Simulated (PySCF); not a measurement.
Gas-phase reaction: Sn2O2 + 4 HO2 = 2 Sn(OH)2 + 3 O2

Computed with PySCF and rigid-rotor harmonic-oscillator thermochemistry at 1 bar. † marks an energy on the PBE0/def2-TZVP geometry and frequencies. CCSD(T) freezes the core. Open shells (unrestricted): HO2 (multiplicity 2), O2 (multiplicity 3); the rest are closed-shell singlets. Sn: scalar-relativistic def2 core potential, no spin-orbit coupling. Sn2O2, Sn(OH)2: computed as isolated molecules; such fragments, hydroxides, amides, oligomers or adducts are transient or little studied in the gas. CCSD(T) isn't extrapolated to the basis-set limit; its ΔH°(298 K) is -578.8 kJ in def2-SVP and -571.4 kJ in def2-TZVPP. The harmonic model lacks anharmonicity and excited electronic states, which grow with temperature; levels with a mode under 35 cm⁻¹ are left out. Internal rotation in Sn(OH)2 is treated as a harmonic vibration of one conformer, which makes the entropy rough. Warning, large T1 diagnostic: Sn2O2 (CCSD(T)/def2-TZVPP†).

ΔH° and ΔS° at 298 K: CCSD(T)/def2-TZVPP† -571 kJ, -24 J/K; M06-2X/def2-TZVP† -596 kJ, -24 J/K; PBE/def2-TZVP† -549 kJ, -24 J/K; PBE0/def2-SVP† -559 kJ, -24 J/K.

Question: With the heat capacities included, give log10 K (1 bar) at 600, 800, 1600, 1800, 2000 K from CCSD(T)/def2-TZVPP†, M06-2X/def2-TZVP†, PBE/def2-TZVP†, PBE0/def2-SVP†.

Answer: 
```
T (K)  CCSD(T)/def2-TZVPP†  M06-2X/def2-TZVP†  PBE/def2-TZVP†  PBE0/def2-SVP†
-----  -------------------  -----------------  --------------  --------------
600                   48.8               50.9            46.8            47.7
800                   36.5               38.2            35.1            35.7
1600                  18.4               19.2            17.7            18.0
1800                  16.4               17.2            15.8            16.1
2000                  14.8               15.5            14.3            14.5
```
